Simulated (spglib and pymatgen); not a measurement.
## Er(GeRu)2 in I4/mmm

Space group I4/mmm (No. 139); a = b = 4.2282 Å, c = 9.7485 Å, α = β = γ = 90.00°

```csv
atom,site,symmetry,x,y,z
Er,2a,4/mmm,0.0000,0.0000,0.0000
Ge,4e,4mm,0.0000,0.0000,0.3700
Ru,4d,-4m2,0.0000,0.5000,0.2500
```

All Ge atoms are moved by 0.15 Å along [110], the rest is kept.

Task: Give the symmetry of the changed crystal and its independent sites.

Result: Orthorhombic, point group mm2 (order 4, from 16), Pearson symbol oF20. (No energy is implied.) Sites in one of the equivalent settings:

Space group Fmm2 (No. 42); a = c = 5.980 Å, b = 9.749 Å, α = β = γ = 90.00°

```tsv
atom	site	symmetry	x	y	z
Er	4a	mm2	0.0000	0.0000	0.0000
Ge	8c	m..	0.0000	0.3700	0.0251
Ru	8b	..2	0.2500	0.2500	0.2500
```

The structure is the DFT-relaxed one (GGA, GGA+U or r2SCAN) of Materials Project entry mp-571296. Worked out with spglib and pymatgen to 0.01 Å.
